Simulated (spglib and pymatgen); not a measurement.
## DyZn$_{5}$ in P6/mmm

Space group P6/mmm (No. 191); a = b = 5.229 Å, c = 4.176 Å, α = β = 90.00°, γ = 120.00°

| atom | site | symmetry | x | y | z |
|---|---|---|---|---|---|
| Dy | 1a | 6/mmm | 0.0000 | 0.0000 | 0.0000 |
| Zn | 3g | mmm | 0.5000 | 0.5000 | 0.5000 |
| Zn | 2c | -6m2 | 0.3333 | 0.6667 | 0.0000 |

Problem. Do the factor-group analysis of the Γ-point phonons.

Solution. Point group 6/mmm, 6 atoms in the primitive cell, 18 modes. Γ = B1g + E2g + 3A2u + B1u + B2u + 4E1u + E2u. Acoustic: A2u + E1u. IR active: 2A2u + 3E1u. Raman active: E2g. Silent: B1g + B1u + B2u + E2u. (Labels as in phonopy's character tables, standard setting.)

Problem. State what symmetry allows for the dielectric, piezoelectric and elastic tensors.

Solution. Point group: 6/mmm
Centre of inversion: yes
Chiral (Sohncke) group: no
Spontaneous polarisation: forbidden
Dielectric tensor: 2 independent; non-zero ε11, ε22, ε33
Piezoelectric tensor: all zero
Elastic tensor: 5 independent; non-zero C11, C12, C13, C22, C23, C33, C44, C55, C66

(Cartesian frame: a along x, b in the xy plane; Voigt indices.)

Coordinates from mp-30627 of the Materials Project (computed, not measured). Analysis: spglib and pymatgen, 0.01 Å.
